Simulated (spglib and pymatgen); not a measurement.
Simulated powder pattern, Cu Kα, λ = 1.54184 Å (kinematic, ideal powder, no thermal factors, no anomalous dispersion; the 14 strongest lines at most, above 1 %, up to 2θ = 90°):

| 2θ (°) | I/Imax (%) |
|---|---|
| 20.22 | 100 |
| 23.58 | 27 |
| 24.60 | 52 |
| 26.65 | 21 |
| 32.24 | 14 |
| 33.57 | 22 |
| 36.74 | 25 |
| 36.82 | 21 |
| 37.50 | 19 |
| 38.86 | 20 |
| 40.97 | 21 |
| 41.23 | 19 |
| 42.60 | 15 |
| 47.24 | 14 |

**Question.** Which structure gives this pattern?
A) BiSCl, Pnma (No. 62), a = 7.8280 Å, b = 3.9955 Å, c = 10.3947 Å, α = β = γ = 90.00°
B) Sm2SCl4, C2/c (No. 15), a = 15.2445 Å, b = 6.4262 Å, c = 7.0357 Å, α = γ = 90.00°, β = 98.03°
C) Hg3(SCl)2, I2₁3 (No. 199), a = b = c = 9.0700 Å, α = β = γ = 90.00°
D) SmGdS2, R-3m, hexagonal axes (No. 166), a = b = 3.9765 Å, c = 19.5191 Å, α = β = 90.00°, γ = 120.00°

**Answer.** B, Sm2SCl4, C2/c (No. 15), a = 15.2445 Å, b = 6.4262 Å, c = 7.0357 Å, α = γ = 90.00°, β = 98.03°

Other candidates: Hg3(SCl)2, DFT-relaxed, Materials Project mp-23418; SmGdS2, DFT-relaxed, Materials Project mp-1219007; BiSCl, DFT-relaxed, Materials Project mp-23318.

Structure: Materials Project mp-29880, relaxed with DFT. (spglib and pymatgen; tolerance 0.01 Å.)
